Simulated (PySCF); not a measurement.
Gas-phase reaction: 3 BCl₂NH₂ → 3 BHCl₂ + NH₃ + 2 N

Computed with PySCF (xtb for GFN2) and rigid-rotor harmonic-oscillator thermochemistry at 1 bar. † marks an energy on the PBE0/def2-TZVP geometry and frequencies; other levels use their own. 6-31G* has spherical d functions here. Open shells (unrestricted): N (multiplicity 4); the rest are closed-shell singlets. GFN2 has no spin-polarisation term. B3LYP is the form with VWN-RPA correlation. BCl₂NH₂: computed as isolated molecules; such fragments, hydroxides, amides, oligomers or adducts are transient or little studied in the gas. The harmonic model lacks anharmonicity and excited electronic states, which grow with temperature; levels with a mode under 35 cm⁻¹ are left out. Internal rotation in BCl₂NH₂ is treated as a harmonic vibration of one conformer, which makes the entropy rough.

| level | ΔE electronic, kJ | ΔH°(298 K), kJ | ΔS°(298 K), J/K | ΔG°(1600 K), kJ |
|---|---|---|---|---|
| B3LYP/6-31G* | 1384 | 1339 | 420 | 675 |
| B3LYP/def2-TZVP† | 1415 | 1368 | 421 | 700 |
| GFN2-xTB | 1986 | 1945 | 413 | 1292 |
| HF/def2-TZVP† | 888 | 841 | 421 | 173 |
| PBE/def2-TZVP† | 1501 | 1454 | 421 | 786 |
| PBE0/def2-QZVP† | 1454 | 1407 | 421 | 739 |
| PBE0/def2-TZVP | 1448 | 1401 | 421 | 733 |
| r2SCAN/def2-TZVP† | 1425 | 1378 | 421 | 710 |
| LDA/def2-TZVP† | 1738 | 1691 | 421 | 1023 |
| ωB97M-V/def2-TZVP† | 1451 | 1404 | 421 | 736 |
| ωB97X-V/def2-TZVP† | 1446 | 1398 | 421 | 731 |
ΔH° is lowest at HF/def2-TZVP† and highest at GFN2-xTB. No reference value is set beside these.
